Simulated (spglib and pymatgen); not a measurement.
Sr(DySe₂)₂: a form to analyse

Space group Pnma (No. 62); a = 12.589 Å, b = 4.140 Å, c = 14.944 Å, α = β = γ = 90.00°

```
atom  site  symmetry       x       y       z
----  ----  --------  ------  ------  ------
Sr      4c       .m.  0.2584  0.2500  0.1640
Dy      4c       .m.  0.4352  0.2500  0.3892
Dy      4c       .m.  0.0818  0.7500  0.4013
Se      4c       .m.  0.0886  0.7500  0.0779
Se      4c       .m.  0.0245  0.2500  0.2845
Se      4c       .m.  0.1299  0.2500  0.5291
Se      4c       .m.  0.2068  0.2500  0.8276
```

Question: Compute the powder pattern for Cu Kα radiation (λ = 1.54184 Å).

Answer: Simulated powder pattern, Cu Kα, λ = 1.54184 Å (kinematic, ideal powder, no thermal factors, no anomalous dispersion; the 30 strongest lines at most, above 1 %, up to 2θ = 90°):

```json
[
 {"2θ (°)": "13.78", "d (Å)": "6.425", "I/Imax (%)": "25", "hkl": "(102)"},
 {"2θ (°)": "14.07", "d (Å)": "6.294", "I/Imax (%)": "48", "hkl": "(200)"},
 {"2θ (°)": "23.82", "d (Å)": "3.736", "I/Imax (%)": "53", "hkl": "(004)"},
 {"2θ (°)": "24.33", "d (Å)": "3.659", "I/Imax (%)": "92", "hkl": "(302)"},
 {"2θ (°)": "25.60", "d (Å)": "3.480", "I/Imax (%)": "81", "hkl": "(112)"},
 {"2θ (°)": "25.76", "d (Å)": "3.459", "I/Imax (%)": "42", "hkl": "(210)"},
 {"2θ (°)": "28.02", "d (Å)": "3.184", "I/Imax (%)": "33", "hkl": "(013)"},
 {"2θ (°)": "28.93", "d (Å)": "3.087", "I/Imax (%)": "72", "hkl": "(113)"},
 {"2θ (°)": "28.99", "d (Å)": "3.080", "I/Imax (%)": "16", "hkl": "(401)"},
 {"2θ (°)": "30.83", "d (Å)": "2.900", "I/Imax (%)": "46", "hkl": "(402)"},
 {"2θ (°)": "30.93", "d (Å)": "2.891", "I/Imax (%)": "50", "hkl": "(311)"},
 {"2θ (°)": "33.07", "d (Å)": "2.709", "I/Imax (%)": "47", "hkl": "(114)"},
 {"2θ (°)": "35.36", "d (Å)": "2.538", "I/Imax (%)": "100", "hkl": "(214)"},
 {"2θ (°)": "35.39", "d (Å)": "2.536", "I/Imax (%)": "20", "hkl": "(313)"},
 {"2θ (°)": "35.84", "d (Å)": "2.505", "I/Imax (%)": "73", "hkl": "(410)"},
 {"2θ (°)": "36.36", "d (Å)": "2.471", "I/Imax (%)": "31", "hkl": "(411)"},
 {"2θ (°)": "38.89", "d (Å)": "2.316", "I/Imax (%)": "45", "hkl": "(206)"},
 {"2θ (°)": "42.19", "d (Å)": "2.142", "I/Imax (%)": "23", "hkl": "(306)"},
 {"2θ (°)": "42.98", "d (Å)": "2.104", "I/Imax (%)": "38", "hkl": "(116)"},
 {"2θ (°)": "43.11", "d (Å)": "2.098", "I/Imax (%)": "22", "hkl": "(600)"},
 {"2θ (°)": "43.49", "d (Å)": "2.081", "I/Imax (%)": "62", "hkl": "(414)"},
 {"2θ (°)": "43.73", "d (Å)": "2.070", "I/Imax (%)": "76", "hkl": "(020)"},
 {"2θ (°)": "43.79", "d (Å)": "2.067", "I/Imax (%)": "40", "hkl": "(512)"},
 {"2θ (°)": "44.84", "d (Å)": "2.021", "I/Imax (%)": "50", "hkl": "(216)"},
 {"2θ (°)": "49.85", "d (Å)": "1.829", "I/Imax (%)": "25", "hkl": "(604)"},
 {"2θ (°)": "50.67", "d (Å)": "1.802", "I/Imax (%)": "27", "hkl": "(322)"},
 {"2θ (°)": "54.46", "d (Å)": "1.685", "I/Imax (%)": "18", "hkl": "(422)"},
 {"2θ (°)": "59.94", "d (Å)": "1.543", "I/Imax (%)": "25", "hkl": "(226)"},
 {"2θ (°)": "68.44", "d (Å)": "1.371", "I/Imax (%)": "19", "hkl": "(624)"},
 {"2θ (°)": "77.14", "d (Å)": "1.236", "I/Imax (%)": "16", "hkl": "(718)"}
]
```

The structure is the DFT-relaxed one (GGA, GGA+U or r2SCAN) of Materials Project entry mp-862729. By spglib and pymatgen, symprec 0.01 Å.
